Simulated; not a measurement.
Unnamed-code run on CsNaTiO3 (Cmcm, 12 atoms in the cell): self-consistent single point.

Computed with PBEsol, default PAW files made with PBE (plane waves; the unnamed code).

```xyz
12
Lattice="3.0376 -5.6972 0.0000 3.0376 5.6972 0.0000 0.0000 0.0000 5.6711" Properties=species:S:1:pos:R:3 pbc="T T T"
Cs     3.0376    -2.6474     1.4178
Cs     3.0376     2.6474     4.2534
Na     3.0376    -0.8411     4.2534
Na     3.0376     0.8411     1.4178
Ti     3.0376    -5.1404     4.2534
Ti     3.0376     5.1404     1.4178
O      3.0376    -3.3701     4.2534
O      3.0376     3.3701     1.4178
O      1.2802     0.0000     2.8356
O      4.7950     0.0000     2.8356
O      4.7950     0.0000     0.0000
O      1.2802     0.0000     0.0000
```

Reference input (self-consistent single point, DFT, PBEsol, plane waves, default PAW files made with PBE): basis.ecutwfc = 420 eV; kpoints.mp_grid.grid = 3 3 3; kpoints.mp_grid.shift = 0.5 0.5 0.5; hamiltonian.xc = pbesol; hamiltonian.pseudopotentials = {kind: paw} (the program's default PAW files); scf.occupations.method = gaussian; scf.occupations.width = 0.02 eV. This run's input differs from it in these lines:

Input for the unnamed code:
```diff
@@ -19,3 +19,3 @@
 basis:
-  ecutwfc: 420.0
+  ecutwfc: 380.0
 kpoints:
```

Log, with long lists cut:

```
SCF iter   1: F=—  HF=-22450.382454 eV  |F-HF|=—  |Δ(HF+E_count)|=         —  Δρ=1.31e-2  dr2=2.82e-1  ethr=1.77e-3  ⟨swp⟩=6.5  Hψ=2033  notcnv=0  defer=1
all-band conjugate gradients solve this SCF's bands
preconditioner: auto → Resta (q_TF=auto, 2.422 Å⁻¹)
SCF iter   2: F=—  HF=-22450.334691 eV  |F-HF|=—  |Δ(HF+E_count)|=   4.78e-2  Δρ=6.90e-3  dr2=1.00e-1  ethr=2.94e-4  ⟨swp⟩=2.2  Hψ=859  notcnv=0  defer=34
   [... lines left out ...]
SCF iter   5: F=—  HF=-22450.318719 eV  |F-HF|=—  |Δ(HF+E_count)|=   1.69e-4  Δρ=3.92e-4  dr2=2.63e-4  ethr=1.01e-6  ⟨swp⟩=2.0  Hψ=615  notcnv=0  defer=34
SCF iter   6: F=—  HF=-22450.318773 eV  |F-HF|=—  |Δ(HF+E_count)|=   5.43e-5  Δρ=7.00e-5  dr2=8.39e-6  ethr=2.74e-7  ⟨swp⟩=2.0  Hψ=661  notcnv=0  defer=34
SCF iter   7: F=—  HF=-22450.318694 eV  |F-HF|=—  |Δ(HF+E_count)|=   7.85e-5  Δρ=1.84e-5  dr2=6.66e-7  ethr=8.73e-9  ⟨swp⟩=2.0  Hψ=777  notcnv=0  defer=34
SCF iter   8: F=-22450.318695 eV  HF=-22450.318695 eV  |F-HF|=2.36e-8  |Δ(HF+E_count)|=   4.07e-7  Δρ=4.62e-6  dr2=4.56e-8  ethr=1.04e-10  ⟨swp⟩=10.0  Hψ=2117  notcnv=0
SCF 1 converged in 8 iterations: F = -22450.318695 eV  dr2 = 4.56e-8
Free energy (F): -22450.318695 eV
Internal energy: -22450.318695 eV  (E = F + TS)
E sigma→0 (E₀):  -22450.318695 eV
Fermi energy:    7.462021 eV
--- Forces (eV/Å), atoms counted from 1 ---
  atom   1  Cs     0.00000000    -0.05136163    -0.00000000
  atom   2  Cs     0.00000000     0.05136163     0.00000000
  atom   3  Na     0.00000000     0.04887235     0.00000000
  atom   4  Na     0.00000000    -0.04887235    -0.00000000
  atom   5  Ti     0.00000000     0.14922902     0.00000000
  atom   6  Ti     0.00000000    -0.14922902    -0.00000000
  atom   7  O      0.00000000    -0.49894293    -0.00000000
  atom   8  O      0.00000000     0.49894293     0.00000000
  atom   9  O     -0.33996814    -0.00000000     0.00000000
   [... lines left out ...]
  atom  12  O     -0.33996814    -0.00000000    -0.00000000
--- Stress (GPa, compression-positive) ---
       -3.769688       0.000000      -0.000000
        0.000000      -3.553042      -0.000000
       -0.000000      -0.000000      -4.302526
  P = ⅓ Tr σ = -3.8751 GPa (-38.751 kbar)
  The stress holds the Pulay correction. Without it, at fixed plane waves, as pw.x and ABINIT print it: P = -5.5024 GPa
```

The run converged in 8 iterations. Against the reference run the free energy rises by 13.7 meV/atom, the pressure hardly changes (-3.86 to -3.88 GPa), the largest force moves little (0.490 to 0.499 eV/Å) and the gap on the mesh moves little (3.617 to 3.614 eV).

The starting cell comes from a database of computed structures (which also holds hypothetical and non-ambient phases and stackings), without a prior relaxation at this level. The unnamed code's pressure includes its estimate of the finite-basis (Pulay) stress. Without the estimate this run gives -5.50 GPa. The cutoff lies below the one recommended for these files. The shifted mesh does not hold Γ, so a gap read on it misses any band edge there.
